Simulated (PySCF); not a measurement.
Gas-phase reaction: 2 CH3Cl ⇌ CH2Cl + Cl + CH4

Energies from PySCF, thermal terms from the rigid-rotor harmonic-oscillator model, ideal gas at 1 bar. † marks an energy on the PBE0/def2-TZVP geometry and frequencies; other levels use their own. MP2 and CCSD(T) freeze the core. 6-31G* has spherical d functions here. Open shells (unrestricted): CH2Cl (multiplicity 2), Cl (multiplicity 2, electronic degeneracy 6); the rest are closed-shell singlets. Spin-orbit splitting is ignored; it lowers the true energy and changes the entropy of Cl. B3LYP is the form with VWN-RPA correlation. CH2Cl: computed as isolated molecules; such fragments, hydroxides, amides, oligomers or adducts are transient or little studied in the gas. MP2 isn't extrapolated to the basis-set limit; its ΔH°(298 K) is 305.1 kJ in def2-SVP and 339.4 kJ in def2-TZVPP. CCSD(T) isn't extrapolated to the basis-set limit; its ΔH°(298 K) is 288.9 kJ in def2-SVP and 315.6 kJ in def2-TZVPP. The harmonic model lacks anharmonicity and excited electronic states, which grow with temperature; levels with a mode under 35 cm⁻¹ are left out. Warning, point group unlike the PBE0 one: CH2Cl (HF/6-31G*).

```csv
level,"ΔE electronic, kJ","ΔH°(298 K), kJ","ΔS°(298 K), J/K","ΔG°(1800 K), kJ"
B3LYP/def2-TZVP†,317,303,133,49
CCSD(T)/def2-SVP†,303,289,133,35
HF/6-31G*,215,198,134,-60
HF/def2-TZVP†,215,201,133,-54
M06-2X/def2-TZVP†,348,334,133,80
MP2/def2-SVP†,319,305,133,51
MP2/def2-TZVPP†,354,339,133,85
PBE/def2-TZVP†,342,328,133,74
PBE0/def2-QZVP†,336,322,133,68
LDA/def2-TZVP†,408,394,133,139
ωB97X-V/def2-TZVP†,344,329,133,75
```
ΔH° is lowest at HF/6-31G* and highest at LDA/def2-TZVP†. No reference value is set beside these.
